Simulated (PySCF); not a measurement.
Gas-phase reaction: Mo2O6 + 4 F2 = 2 MoOF4 + 4 O

Method: PySCF energies plus ideal-gas RRHO corrections (1 bar). † marks an energy on the PBE0/def2-TZVP geometry and frequencies. CCSD(T) freezes the core. Open shells (unrestricted): O (multiplicity 3, electronic degeneracy 9); the rest are closed-shell singlets. Spin-orbit splitting is ignored; it lowers the true energy and changes the entropy of O. B3LYP is the form with VWN-RPA correlation. Mo: scalar-relativistic def2 core potential, no spin-orbit coupling. CCSD(T) isn't extrapolated to the basis-set limit. The harmonic model lacks anharmonicity and excited electronic states, which grow with temperature; levels with a mode under 35 cm⁻¹ are left out. Soft modes under 120 cm⁻¹ make the harmonic entropy rough for Mo2O6, MoOF4. Warning, large T1 diagnostic: Mo2O6, MoOF4 (CCSD(T)/def2-SVP†).

ΔH° and ΔS° at 298 K: B3LYP/def2-TZVP† -541 kJ, 128 J/K; CCSD(T)/def2-SVP† -593 kJ, 128 J/K; M06-2X/def2-TZVP† -542 kJ, 128 J/K.

Q: With the heat capacities included, give log10 K (1 bar) at 500, 600, 1400, 1600, 2000 K from B3LYP/def2-TZVP†, CCSD(T)/def2-SVP†, M06-2X/def2-TZVP†.

A: 
| T (K) | B3LYP/def2-TZVP† | CCSD(T)/def2-SVP† | M06-2X/def2-TZVP† |
|---|---|---|---|
| 500 | 63.4 | 68.9 | 63.5 |
| 600 | 54.1 | 58.7 | 54.2 |
| 1400 | 28.0 | 30.0 | 28.0 |
| 1600 | 25.6 | 27.3 | 25.6 |
| 2000 | 22.3 | 23.7 | 22.3 |
